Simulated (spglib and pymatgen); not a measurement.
Space group R3c, hexagonal axes (No. 161); a = 7.183 Å, b = 7.183 Å, c = 17.184 Å, α = 90.00°, β = 90.00°, γ = 120.00°

```json
[
 {"atom": "K", "site": "6a", "symmetry": "3.", "x": "0.0000", "y": "0.0000", "z": "0.2583"},
 {"atom": "Ag", "site": "6a", "symmetry": "3.", "x": "0.0000", "y": "0.0000", "z": "0.0049"},
 {"atom": "Cl", "site": "18b", "symmetry": "1", "x": "0.1232", "y": "0.3328", "z": "0.0884"}
]
```

Q: List all atoms of the conventional cell.

A: 30 atoms, in fractional coordinates:

```csv
atom,x,y,z
K,0.0000,0.0000,0.2583
K,0.0000,0.0000,0.7583
K,0.3333,0.6667,0.4250
K,0.3333,0.6667,0.9250
K,0.6667,0.3333,0.0916
K,0.6667,0.3333,0.5916
Ag,0.0000,0.0000,0.0049
Ag,0.0000,0.0000,0.5049
Ag,0.3333,0.6667,0.1716
Ag,0.3333,0.6667,0.6716
Ag,0.6667,0.3333,0.3382
Ag,0.6667,0.3333,0.8382
Cl,0.0005,0.4571,0.7551
Cl,0.0005,0.5435,0.2551
Cl,0.1232,0.3328,0.0884
Cl,0.1232,0.7904,0.5884
Cl,0.2096,0.3328,0.5884
Cl,0.2096,0.8768,0.0884
Cl,0.3339,0.1237,0.4217
Cl,0.3339,0.2101,0.9217
Cl,0.4565,0.4571,0.2551
Cl,0.4565,0.9995,0.7551
Cl,0.5429,0.5435,0.7551
Cl,0.5429,0.9995,0.2551
Cl,0.6672,0.7904,0.0884
Cl,0.6672,0.8768,0.5884
Cl,0.7899,0.1237,0.9217
Cl,0.7899,0.6661,0.4217
Cl,0.8763,0.2101,0.4217
Cl,0.8763,0.6661,0.9217
```

Coordinates from mp-998750 of the Materials Project (computed, not measured). (spglib and pymatgen; tolerance 0.01 Å.)
